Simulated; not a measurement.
**Quick settings and what they miss: YNi (P1, 8 atoms in the cell)**

Self-consistent single point.

```xyz
8
Lattice="7.1687 0.0000 0.0000 0.0000 4.1037 0.0000 0.0000 0.0000 5.4506" Properties=species:S:1:pos:R:3 pbc="T T T"
Y      2.2809     1.0029     1.9559
Y      4.9209     3.0613     3.4415
Y      1.2785     3.0675     4.7609
Y      5.8724     1.0462     0.7745
Ni     3.3843     0.9921     4.7792
Ni     3.8057     3.0971     0.6002
Ni     0.2050     3.0744     2.1783
Ni     6.9269     1.0733     3.3121
```

Method of the run: PBEsol, PAW files made with PBE (plane waves).

Base settings: basis.ecutwfc = 420 eV; kpoints.mp_grid.grid = 3 5 4; hamiltonian.xc = pbesol; hamiltonian.pseudopotentials = {kind: paw} (the program's default PAW files); scf.occupations.method = methfessel_paxton; scf.occupations.width = 0.272 eV.

Tight run (finer mesh or higher cutoff; not a proven limit): basis.ecutwfc: 420 eV → 590 eV; kpoints.mp_grid.grid: 3 5 4 → 5 7 6; scf.convergence.dr2_threshold: default (1e-07 eV) → 1e-09 eV. It gave Fermi level (on the code's own zero) 12.51 eV; pressure -1.77 GPa; largest force (vector length) 0.650 eV/Å.

Quick runs, as changes from the base:
- A: the base itself
- B: kpoints.mp_grid.grid: 3 5 4 → 4 4 4; scf.occupations.width: 0.272 eV → 0.5 eV
- C: basis.ecutwfc: 420 eV → 295 eV; kpoints.mp_grid.grid: 3 5 4 → 4 4 4; scf.occupations.width: 0.272 eV → 0.136 eV
- D: basis.ecutwfc: 420 eV → 250 eV; kpoints.mp_grid.grid: 3 5 4 → 1 1 1; kpoints.mp_grid.shift: default → 0.5 0.5 0.5; scf.convergence.dr2_threshold: default (1e-07 eV) → 0.0001 eV

Energies are extrapolated to zero smearing width, which holds to low order in the width alone.

The count of work is k-points × plane waves × bands × iterations; it is no time. 

Pressures in the table are the program's without its Pulay estimate, at a fixed set of plane waves; the tight run's value above holds the estimate.

The starting cell comes from a database of computed structures (which also holds hypothetical and non-ambient phases and stackings), without a prior relaxation at this level. Its atoms were displaced at random from the sites of space group no. 62. Spin polarisation is off.

| run | energy less tight (meV/atom) | pressure less tight (GPa) | largest miss in a force vector (eV/Å) | count of work / tight |
|---|---|---|---|---|
| A | 1.6 | -0.04 | 0.019 | 0.15 |
| B | 1.6 | -0.16 | 0.016 | 0.16 |
| C | 217.3 | -15.16 | 0.118 | 0.100 |
| D | 1568.5 | -57.04 | 0.712 | 0.0017 |

Among the runs at the tight run's level, the energy misses run from 1.6 to 1568.5 meV/atom.

Left out of this page: 2 runs of the series outside the window shown, repeating another row's setting, or not comparable.

Keys are those of the program.
